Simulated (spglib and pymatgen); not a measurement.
Space group C222₁ (No. 20); a = 11.534 Å, b = 14.707 Å, c = 11.317 Å, α = β = γ = 90.00°

| atom | site | symmetry | x | y | z |
|---|---|---|---|---|---|
| Re | 4b | .2. | 0.0000 | 0.1276 | 0.2500 |
| Re | 8c | 1 | 0.0694 | 0.2533 | 0.1027 |
| Re | 8c | 1 | 0.1437 | 0.2536 | 0.3222 |
| Re | 4b | .2. | 0.0000 | 0.3792 | 0.2500 |
| Se | 8c | 1 | 0.0725 | 0.1323 | 0.4614 |
| Se | 8c | 1 | 0.2072 | 0.3738 | 0.1762 |
| Se | 8c | 1 | 0.0714 | 0.3717 | 0.4612 |
| Cl | 4b | .2. | 0.0000 | 0.0321 | 0.7500 |
| Cl | 8c | 1 | 0.2015 | 0.1301 | 0.1786 |
| Cl | 8c | 1 | 0.3450 | 0.2542 | 0.4003 |
| Cl | 4b | .2. | 0.0000 | 0.5409 | 0.2500 |

Compute the powder pattern for neutron radiation (λ = 1.5401 Å).

Simulated powder pattern, neutron, λ = 1.5401 Å (kinematic, ideal powder, no thermal factors, coherent scattering alone; the 30 strongest lines at most, above 1 %, up to 2θ = 90°):

```csv
2θ (°),I/Imax (%),hkl
12.02,41,(020)
12.49,100,(111)
25.22,23,(132)
29.85,18,(241)
33.34,17,(420)
33.91,17,(024)
34.88,14,(402)
35.22,14,(152)
35.30,16,(204)
37.48,15,(134)
37.51,20,(243)
40.50,24,(441)
42.73,14,(512)
44.51,23,(171)
44.69,16,(225)
45.10,14,(154)
45.63,17,(353)
46.31,19,(532)
49.53,28,(080)
49.83,17,(245)
50.06,17,(602)
50.88,15,(206)
50.89,23,(551)
51.50,18,(155)
52.91,16,(552)
61.68,14,(713)
62.58,17,(317)
77.81,19,(773)
78.62,22,(377)
86.56,26,(737)
```

Structure: Materials Project mp-676712, relaxed with DFT. Analysis: spglib and pymatgen, 0.01 Å.
